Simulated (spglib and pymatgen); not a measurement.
```
Ce3Pt4
1.0
    6.84270     3.95063     1.91781
   -6.84270     3.95063     1.91781
    0.00000    -7.90127     1.91781
Ce Pt
6 8
Cartesian
 -0.84252   2.47739   1.38663
  0.84252  -2.47739   4.36679
 -1.72422  -1.96834   1.38663
  1.72422   1.96834   4.36679
  2.56674  -0.50905   1.38663
 -2.56674   0.50905   4.36679
  6.84270   3.95063   1.91781
  0.00000   0.00000   2.87671
  2.27187   2.61811   1.60004
 -2.27187  -2.61811   4.15338
 -3.40329   0.65844   1.60004
  3.40329  -0.65844   4.15338
  1.13142  -3.27655   1.60004
 -1.13142   3.27655   4.15338
```

Task: Compute the reciprocal basis b1, b2, b3 (a_i·b_j = 2π δ_ij).

Result: rows in 1/Å:
```
 0.4591   0.2651   1.0921
-0.4591   0.2651   1.0921
 0.0000  -0.5301   1.0921
```

Zone volume 0.7974 Å⁻³.

Task: How many irreducible k-points remain of a Γ-centred 10×10×10 mesh, with time reversal?

Result: 172 of 1000.

Task: Give a standard band path and its points in this reciprocal basis.

Result: One answer among several that fit: the path of Hinuma et al. (seekpath, lattice type hR2): Γ–L, L–T, T–P_0, P_2–Γ, Γ–F.

| point | k1 | k2 | k3 |
|---|---|---|---|
| Γ | 0.0000 | 0.0000 | 0.0000 |
| L | 0.5000 | 0.0000 | 0.0000 |
| T | 0.5000 | -0.5000 | 0.5000 |
| P_0 | 0.2059 | -0.7941 | 0.2059 |
| P_2 | 0.2059 | 0.2059 | 0.2059 |
| F | 0.5000 | -0.5000 | 0.0000 |

The structure is the DFT-relaxed one (GGA, GGA+U or r2SCAN) of Materials Project entry mp-1104294. Analysis: spglib and pymatgen, 0.01 Å.
